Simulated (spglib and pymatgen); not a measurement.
# TlHgAsS3: one structure

A powder of TlHgAsS$_{3}$ is tetragonal.

Simulated powder pattern, Cu Kα, λ = 1.54184 Å (kinematic, ideal powder, no thermal factors, no anomalous dispersion; the 18 strongest lines at most, above 1 %, up to 2θ = 90°):

```json
[
 {"2θ (°)": "15.18", "I/Imax (%)": "12"},
 {"2θ (°)": "18.94", "I/Imax (%)": "68"},
 {"2θ (°)": "26.29", "I/Imax (%)": "16"},
 {"2θ (°)": "27.36", "I/Imax (%)": "100"},
 {"2θ (°)": "28.83", "I/Imax (%)": "13"},
 {"2θ (°)": "29.46", "I/Imax (%)": "13"},
 {"2θ (°)": "30.64", "I/Imax (%)": "32"},
 {"2θ (°)": "34.23", "I/Imax (%)": "25"},
 {"2θ (°)": "35.50", "I/Imax (%)": "12"},
 {"2θ (°)": "40.80", "I/Imax (%)": "14"},
 {"2θ (°)": "41.90", "I/Imax (%)": "9.8"},
 {"2θ (°)": "42.57", "I/Imax (%)": "20"},
 {"2θ (°)": "43.88", "I/Imax (%)": "20"},
 {"2θ (°)": "46.21", "I/Imax (%)": "15"},
 {"2θ (°)": "46.59", "I/Imax (%)": "14"},
 {"2θ (°)": "52.49", "I/Imax (%)": "26"},
 {"2θ (°)": "52.79", "I/Imax (%)": "13"},
 {"2θ (°)": "70.23", "I/Imax (%)": "8.2"}
]
```

**Question.** Assign Miller indices and find the cell.

**Answer.** Centring I, a = 11.6729 Å, b = 11.6729 Å, c = 10.6263 Å, α = 90.00°, β = 90.00°, γ = 90.00°. Lines: 15.18° (200), 18.94° (211), 26.29° (103), 27.36° (222), 28.83° (321), 29.46° (312), 30.64° (400), 34.23° (303), 35.50° (114), 40.80° (413), 41.90° (314), 42.57° (521), 43.88° (440), 46.21° (404), 46.59° (433)+(503), 52.49° (622), 52.79° (514), 70.23° (743)+(813). The structure behind the pattern has space group I-42m (No. 121); the lines alone need not fix it.

The structure is the DFT-relaxed one (GGA, GGA+U or r2SCAN) of Materials Project entry mp-1191338. Worked out with spglib and pymatgen to 0.01 Å.
